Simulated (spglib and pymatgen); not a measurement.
```yaml
crystal:
  lattice:
    - [11.23802, 0.00000, 0.00000]
    - [0.00000, 4.15980, 0.00000]
    - [-3.01581, 0.00000, 11.12027]
  atoms:
    - { symbol: La, position: [0.81810, 0.25000, 0.46290] }
    - { symbol: La, position: [0.18190, 0.75000, 0.53710] }
    - { symbol: Yb, position: [0.94900, 0.25000, 0.79610] }
    - { symbol: Yb, position: [0.05100, 0.75000, 0.20390] }
    - { symbol: Yb, position: [0.65550, 0.25000, 0.06050] }
    - { symbol: Yb, position: [0.34450, 0.75000, 0.93950] }
    - { symbol: Yb, position: [0.42640, 0.25000, 0.31300] }
    - { symbol: Yb, position: [0.57360, 0.75000, 0.68700] }
    - { symbol: S, position: [0.92680, 0.25000, 0.03820] }
    - { symbol: S, position: [0.07320, 0.75000, 0.96180] }
    - { symbol: S, position: [0.71370, 0.25000, 0.66300] }
    - { symbol: S, position: [0.28630, 0.75000, 0.33700] }
    - { symbol: S, position: [0.41910, 0.25000, 0.08530] }
    - { symbol: S, position: [0.58090, 0.75000, 0.91470] }
    - { symbol: S, position: [0.38030, 0.25000, 0.62000] }
    - { symbol: S, position: [0.61970, 0.75000, 0.38000] }
    - { symbol: S, position: [0.26310, 0.25000, 0.73600] }
    - { symbol: S, position: [0.73690, 0.75000, 0.26400] }
    - { symbol: S, position: [0.04020, 0.25000, 0.38020] }
    - { symbol: S, position: [0.95980, 0.75000, 0.61980] }
```

Find the space group, the conventional cell and the occupied Wyckoff positions.

Monoclinic, point group 2/m, Pearson symbol mP20; the primitive cell holds 20 atoms. Sites, in one of the equivalent choices of origin:

Space group P2₁/m (No. 11); a = 11.2380 Å, b = 4.1598 Å, c = 11.5220 Å, α = 90.00°, β = 105.17°, γ = 90.00°

| atom | site | symmetry | x | y | z |
|---|---|---|---|---|---|
| La | 2e | m | 0.1819 | 0.7500 | 0.5371 |
| Yb | 2e | m | 0.0510 | 0.7500 | 0.2039 |
| Yb | 2e | m | 0.6555 | 0.2500 | 0.0605 |
| Yb | 2e | m | 0.4264 | 0.2500 | 0.3130 |
| S | 2e | m | 0.9268 | 0.2500 | 0.0382 |
| S | 2e | m | 0.2863 | 0.7500 | 0.3370 |
| S | 2e | m | 0.4191 | 0.2500 | 0.0853 |
| S | 2e | m | 0.3803 | 0.2500 | 0.6200 |
| S | 2e | m | 0.2631 | 0.2500 | 0.7360 |
| S | 2e | m | 0.0402 | 0.2500 | 0.3802 |

Structure: Materials Project mp-1190422, relaxed with DFT. (spglib and pymatgen; tolerance 0.01 Å.)
